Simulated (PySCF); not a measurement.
Gas-phase reaction: SnH4 + 3 H2S2 ⇌ SnS + 5 H2S

Energies from PySCF (xtb for GFN2), thermal terms from the rigid-rotor harmonic-oscillator model, ideal gas at 1 bar. † marks an energy on the PBE0/def2-TZVP geometry and frequencies; other levels use their own. MP2 and CCSD(T) freeze the core. All species are closed-shell singlets. Sn: scalar-relativistic def2 core potential, no spin-orbit coupling. MP2 isn't extrapolated to the basis-set limit. CCSD(T) isn't extrapolated to the basis-set limit. Warning, large T1 diagnostic: SnS (CCSD(T)/def2-SVP†).

```csv
level,"ΔH°(298 K), kJ"
CCSD(T)/def2-SVP†,(withheld)
GFN2-xTB,(withheld)
HF/def2-TZVP†,-207
M06-2X/def2-TZVP†,(withheld)
MP2/def2-SVP†,-269
MP2/def2-TZVPP†,-221
PBE/def2-TZVP†,(withheld)
PBE0/def2-QZVP†,-168
r2SCAN/def2-TZVP†,-170
ωB97X-V/def2-TZVP†,-149
```

Task: Fill in the missing entries.

Result: 
- CCSD(T)/def2-SVP†, ΔH°(298 K), kJ: -268
- GFN2-xTB, ΔH°(298 K), kJ: -125
- M06-2X/def2-TZVP†, ΔH°(298 K), kJ: -176
- PBE/def2-TZVP†, ΔH°(298 K), kJ: -172
